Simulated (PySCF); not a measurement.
Gas-phase reaction: 5 SiHF + F ⇌ Si2H5 + 3 SiF2

Energies from PySCF, thermal terms from the rigid-rotor harmonic-oscillator model, ideal gas at 1 bar. † marks an energy on the PBE0/def2-TZVP geometry and frequencies; other levels use their own. CCSD(T) freezes the core. 6-31G* has spherical d functions here. Open shells (unrestricted): F (multiplicity 2, electronic degeneracy 6), Si2H5 (multiplicity 2); the rest are closed-shell singlets. Spin-orbit splitting is ignored; it lowers the true energy and changes the entropy of F. SiHF, Si2H5: computed as isolated molecules; such fragments, hydroxides, amides, oligomers or adducts are transient or little studied in the gas. CCSD(T) isn't extrapolated to the basis-set limit; its ΔH°(298 K) is -894.0 kJ in def2-SVP and -945.7 kJ in def2-TZVPP. The harmonic model lacks anharmonicity and excited electronic states, which grow with temperature; levels with a mode under 35 cm⁻¹ are left out. Internal rotation in Si2H5 is treated as a harmonic vibration of one conformer, which makes the entropy rough.

ΔH° and ΔS° at 298 K: BLYP/def2-TZVP† -929 kJ, -293 J/K; CCSD(T)/def2-SVP† -894 kJ, -293 J/K; HF/6-31G* -815 kJ, -297 J/K.

Question: With the heat capacities included, give log10 K (1 bar) at 500, 600, 800, 1800, 2000 K from BLYP/def2-TZVP†, CCSD(T)/def2-SVP†, HF/6-31G*.

Answer: 
```csv
T (K),BLYP/def2-TZVP†,CCSD(T)/def2-SVP†,HF/6-31G*
500,81.7,78.1,69.7
600,65.6,62.6,55.5
800,45.5,43.2,37.8
1800,12.1,11.1,8.6
2000,9.5,8.6,6.3
```
